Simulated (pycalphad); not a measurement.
# Phase fractions of Al-38.21Zr (wt.%)

Computed with pycalphad from the COST 507 light-alloy database (1999), at 1 atm. The database dates from 1999; later assessments differ in places, in temperatures and in the compounds included. Amounts are mole fractions of atoms. Kinetics are ignored, which matters at the lower temperatures.

```csv
T (K),liquid,AL3ZR,fcc
1850,1.000,-,-
1800,0.759,0.241,-
1750,0.620,0.380,-
1700,0.545,0.455,-
1650,0.497,0.503,-
1600,0.466,0.534,-
1550,0.443,0.557,-
1500,0.427,0.573,-
1450,0.415,0.585,-
1400,0.406,0.594,-
1350,0.399,0.601,-
1300,0.394,0.606,-
1250,0.390,0.610,-
1200,0.388,0.612,-
1150,0.386,0.614,-
1100,0.384,0.616,-
1050,0.383,0.617,-
1000,0.383,0.617,-
950,0.382,0.618,-
900,-,0.617,0.383
850,-,0.618,0.382
800,-,0.618,0.382
750,-,0.618,0.382
700,-,0.618,0.382
650,-,0.618,0.382
600,-,0.618,0.382
550,-,0.618,0.382
500,-,0.618,0.382
```

Database names, with the compositions (at.%) that they take in these runs: AL3ZR: Al 75 Zr 25.
